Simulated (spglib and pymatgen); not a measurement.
Film: Ba2Ge, Pnma (No. 62), a = 8.5539 Å, b = 5.4557 Å, c = 10.1830 Å, α = β = γ = 90.00°.

Substrate: CaF2, Fm-3m (No. 225), a = b = c = 5.5160 Å, α = β = γ = 90.00°; face (110).

### Question
Find a small coincidence cell for low-index faces of Ba2Ge on CaF2 (110), and its misfit.

### Answer
One answer among several that fit: lattice matching after Zur and McGill, cells up to 250 Å², about 3 % in length and 1 % in angle, strain as put on the film; geometry alone, chemistry at the interface ignored.

```json
[
 {"film face": "(100)", "film meshes": "3", "substrate meshes": "8", "area (Å²)": "172.1", "side 1 (Å)": "5.52", "side 2 (Å)": "31.20", "angle (°)": "90.0", "strain 1 (%)": "+1.1", "strain 2 (%)": "+2.1"},
 {"film face": "(010)", "film meshes": "2", "substrate meshes": "8", "area (Å²)": "172.1", "side 1 (Å)": "12.94", "side 2 (Å)": "13.51", "angle (°)": "80.0", "strain 1 (%)": "-2.7", "strain 2 (%)": "+1.6"},
 {"film face": "(001)", "film meshes": "4", "substrate meshes": "9", "area (Å²)": "193.6", "side 1 (Å)": "5.52", "side 2 (Å)": "35.10", "angle (°)": "90.0", "strain 1 (%)": "+1.1", "strain 2 (%)": "+2.6"},
 {"film face": "(110)", "film meshes": "none", "substrate meshes": "–", "area (Å²)": "–", "side 1 (Å)": "–", "side 2 (Å)": "–", "angle (°)": "–", "strain 1 (%)": "–", "strain 2 (%)": "–"}
]
```

CaF2: Coordinates from mp-2741 of the Materials Project (computed, not measured).

The structure is the DFT-relaxed one (GGA, GGA+U or r2SCAN) of Materials Project entry mp-13922. Analysis: spglib and pymatgen, 0.01 Å.
